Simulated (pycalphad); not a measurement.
All values are pycalphad results on the COST 507 light-alloy database (1999) (1 atm), not direct measurements. The database dates from 1999; later assessments differ in places, in temperatures and in the compounds included. Phase fractions are per mole of atoms. Diffusion is slow at the low end, where real alloys seldom reach equilibrium.

Give the equilibrium state of Al-87.31Cu (wt.%) at 600 K.

GAMMA_D83, fraction 0.593, with 84.1 Cu wt.%; fcc, fraction 0.407, with 91.6 Cu wt.%.

Give the equilibrium state of Al-87.31Cu (wt.%) at 850 K.


```
T = 850.00 K, P = 101325 Pa, N = 1 mol of atoms
G = -53448 J/mol, H = 495 J/mol, S = 63.46 J/(mol K)  (SER reference)
chemical potentials (J/mol): Al -80748, Cu -44104
phase             fraction      x(Al)      x(Cu)
BCC_A2              0.6896     0.2307     0.7693
GAMMA_D83           0.3104     0.3089     0.6911
```

Database names, with the compositions (at.%) that they take in these runs: GAMMA_D83: Cu 69 Al 31. BCC_A2 is bcc.
